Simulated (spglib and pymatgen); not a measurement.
## DyCr2Si2C structure problem

Space group P4/mmm (No. 123); a = b = 3.9788 Å, c = 5.2352 Å, α = β = γ = 90.00°

```csv
atom,site,symmetry,x,y,z
Dy,1b,4/mmm,0.0000,0.0000,0.5000
Cr,2f,mmm.,0.0000,0.5000,0.0000
Si,2h,4mm,0.5000,0.5000,0.2708
C,1a,4/mmm,0.0000,0.0000,0.0000
```

Q: Which lines does a powder of this crystal give with Co Kα radiation (λ = 1.79026 Å)?

A: Simulated powder pattern, Co Kα, λ = 1.79026 Å (kinematic, ideal powder, no thermal factors, no anomalous dispersion; the 30 strongest lines at most, above 1 %, up to 2θ = 90°):

```csv
2θ (°),d (Å),I/Imax (%),hkl
19.69,5.235,4.1,(001)
26.00,3.979,31,(100)
32.83,3.168,56,(101)
37.10,2.813,15,(110)
39.99,2.618,21,(002)
42.35,2.478,100,(111)
48.33,2.187,50,(102)
53.48,1.989,40,(200)
57.55,1.860,2.0,(201)
60.41,1.779,6.8,(210)
64.19,1.685,18,(211)
68.13,1.598,11,(103)
68.83,1.584,16,(202)
74.26,1.483,15,(113)
74.93,1.472,28,(212)
79.04,1.407,13,(220)
84.90,1.326,1.4,(300)
86.30,1.309,4.9,(004)
88.25,1.286,4.2,(301)
```

Coordinates from mp-1206533 of the Materials Project (computed, not measured). By spglib and pymatgen, symprec 0.01 Å.
